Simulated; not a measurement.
Related cells compared by their step of the vacuum level across the slab (top less bottom).

Cell A: a slab of TaN (rock salt, Fm-3m) cut along (100), 41 atoms, square cell of 6.25 Å (39.0 Å²), symmetry P4mm within 0.02 Å, 11.4 Å thick under 14 Å of vacuum, in-plane vectors held at the crystal's; planes from bottom to top: Ta4N4 × 4 | Ta4N3 | N | H; N missing from the crystal's sites; added, foreign or displaced atoms, above the top plane: NH bound through N to 4 Ta at 2.31 Å; partly filled levels (a metallic host or states in the gap) with PBE; spin state with PBE: no moments, k-point mesh 4×4×1.
```xyz
41
Lattice="6.2469 0.0000 0.0000 0.0000 6.2469 0.0000 0.0000 0.0000 25.8561" Properties=species:S:1:pos:R:3 pbc="T T T"
Ta    -0.0930    -0.0930     8.0394
Ta    -0.0930     3.2165     8.0394
N      1.5617     1.5617     7.9536
N      1.5617     4.6852     7.7457
Ta     3.2165    -0.0930     8.0394
Ta     3.2165     3.2165     8.0394
N      4.6852     1.5617     7.7457
N      4.6852     4.6852     7.3750
N      0.0109     0.0109    10.2294
Ta     1.5617     1.5617    10.0411
N      0.0109     3.1126    10.2294
Ta     1.5617     4.6852    10.0529
N      3.1126     0.0109    10.2294
Ta     4.6852     1.5617    10.0529
N      3.1126     3.1126    10.2294
Ta     4.6852     4.6852     9.9511
Ta    -0.0666    -0.0666    12.4889
Ta    -0.0666     3.1900    12.4889
N      1.5617     1.5617    12.4556
N      1.5617     4.6852    12.3326
Ta     3.1900    -0.0666    12.4889
Ta     3.1900     3.1900    12.4889
N      4.6852     1.5617    12.3326
N      4.6852     4.6852    12.0615
N     -0.0206    -0.0206    14.6771
Ta     1.5617     1.5617    14.7371
N     -0.0206     3.1441    14.6771
Ta     1.5617     4.6852    14.6549
N      3.1441    -0.0206    14.6771
Ta     4.6852     1.5617    14.6549
N      3.1441     3.1441    14.6771
Ta     4.6852     4.6852    14.4379
Ta     0.1003     0.1003    16.7462
Ta     0.1003     3.0232    16.7462
N      1.5617     1.5617    17.7680
N      1.5617     4.6852    17.0224
Ta     3.0232     0.1003    16.7462
Ta     3.0232     3.0232    16.7462
N      4.6852     1.5617    17.0224
N      4.6852     4.6852    16.6194
H      1.5617     1.5617    18.8042
```

Cell B: a slab of TaN (rock salt, Fm-3m) cut along (100), 21 atoms, square cell of 4.42 Å (19.5 Å²), symmetry P4mm within 0.02 Å, 11.1 Å thick under 15 Å of vacuum, in-plane vectors held at the crystal's; planes from bottom to top: Ta2N2 × 4 | Ta2N | N | H; N missing from the crystal's sites; added, foreign or displaced atoms, above the top plane: NH bound through N to 4 Ta at 2.47 Å; partly filled levels (a metallic host or states in the gap) with PBE; spin state with PBE: no moments, k-point mesh 7×7×1.
```
CELL_PARAMETERS angstrom
      4.41724     0.00000     0.00000
      0.00000     4.41724     0.00000
      0.00000     0.00000    25.85615
ATOMIC_POSITIONS crystal
  N  0.00000 0.50000 0.29603
  Ta 0.00000 0.00000 0.31191
  Ta 0.50000 0.50000 0.31191
  N  0.50000 0.00000 0.29861
  Ta 0.00000 0.50000 0.38526
  N  0.00000 0.00000 0.39268
  Ta 0.50000 0.00000 0.39257
  N  0.50000 0.50000 0.39268
  N  0.00000 0.50000 0.47064
  Ta 0.00000 0.00000 0.47795
  Ta 0.50000 0.50000 0.47795
  N  0.50000 0.00000 0.47950
  Ta 0.00000 0.50000 0.55736
  N  0.00000 0.00000 0.56305
  Ta 0.50000 0.00000 0.56921
  N  0.50000 0.50000 0.56305
  N  0.00000 0.50000 0.68621
  Ta 0.00000 0.00000 0.64381
  Ta 0.50000 0.50000 0.64381
  N  0.50000 0.00000 0.65495
  H  0.00000 0.50000 0.72633
```

Cell C: a slab of TaN (rock salt, Fm-3m) cut along (100), 11 atoms, square cell of 3.12 Å (9.8 Å²), symmetry P4mm within 0.02 Å, 11.0 Å thick under 15 Å of vacuum, in-plane vectors held at the crystal's; planes from bottom to top: TaN × 4 | Ta | N | H; added, foreign or displaced atoms, above the top plane: NH bound through N to 4 Ta at 2.39 Å; partly filled levels (a metallic host or states in the gap) with PBE; spin state with PBE: no moments, k-point mesh 10×10×1.
```
CELL_PARAMETERS angstrom
      3.12346     0.00000     0.00000
      0.00000     3.12346     0.00000
      0.00000     0.00000    25.85615
ATOMIC_POSITIONS crystal
  Ta 0.00000 0.00000 0.30935
  N  0.50000 0.50000 0.29465
  N  0.00000 0.00000 0.39200
  Ta 0.50000 0.50000 0.38447
  Ta 0.00000 0.00000 0.47894
  N  0.50000 0.50000 0.47157
  N  0.00000 0.00000 0.56322
  Ta 0.50000 0.50000 0.55818
  Ta 0.00000 0.00000 0.64344
  N  0.50000 0.50000 0.67852
  H  0.50000 0.50000 0.71869
```

All numbers come from an electronic-structure code, plane waves with PAW, the program's default PAW set, cutoff 420 eV, 500 eV for r2SCAN. The structures are at rest with PBE, within the held lattices; other levels are single points on them. Neutral cells; Fermi-Dirac smearing of at most 0.05 eV in the solids, energies taken to zero width. The lattices are those relaxed with PBE, so at other levels the solids can be strained, which adds to the spread. Larger cells are relaxed from a start prepared with the learned potential CHGNet, on a coarser mesh till forces fall under 0.03 eV/Å, which some starts already meet. The structures are the rest points that the relaxations reached, not proven lowest. Spin-orbit coupling is left out. Values are for these cell sizes. A dispersion term ran beside these levels; it doesn't touch the electrons. The step measures the slab's dipole per area along the normal.

### Question
What does r2SCAN give for the step of the vacuum level across the slab (top less bottom) of each cell (eV)?

### Answer
```
cell  r2SCAN
----  ------
A      -0.85
B       0.06
C      -0.66
```

With r2SCAN the value is lowest for A and highest for B.

### Question
And at the other levels?

### Answer
```csv
system,PBE
A,-0.78
B,-0.02
C,-0.71
```

With PBE the value is lowest for A and highest for B.
